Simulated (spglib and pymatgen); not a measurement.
## Ba(GeRh)2 in I4/mmm

```cif
data_Ba2Ge4Rh4
_chemical_formula_sum 'Ba2 Ge4 Rh4'
_space_group_name_H-M_alt 'I4/mmm'
_space_group_IT_number 139
_space_group_name_Hall '-I 4 2'
_cell_length_a 4.18494
_cell_length_b 4.18494
_cell_length_c 12.32851
_cell_angle_alpha 90.000
_cell_angle_beta 90.000
_cell_angle_gamma 90.000
loop_
_atom_site_label
_atom_site_type_symbol
_atom_site_symmetry_multiplicity
_atom_site_Wyckoff_symbol
_atom_site_fract_x
_atom_site_fract_y
_atom_site_fract_z
_atom_site_occupancy
Ba1 Ba 2 a 0.00000 0.00000 0.00000 1
Ge1 Ge 4 e 0.00000 0.00000 0.35054 1
Rh1 Rh 4 d 0.00000 0.50000 0.25000 1
```

Q: Describe the stacking of atomic layers parallel to (110) and the surface mesh of an ideal cut.

A: Surface mesh 5.918 Å × 6.838 Å, angle 115.6°, area 36.48 Å². The stacking repeats (up to a lateral shift) every 2.959 Å. Layers (atoms within 0.1 Å grouped), per mesh:

```json
[
 {"layer": "1", "height (Å)": "0.00", "atoms": "Rh2", "gap to next (Å)": "1.48"},
 {"layer": "2", "height (Å)": "1.48", "atoms": "Ba Ge2", "gap to next (Å)": "1.48"}
]
```

Structure: Materials Project mp-10698, relaxed with DFT. Analysis: spglib and pymatgen, 0.01 Å.
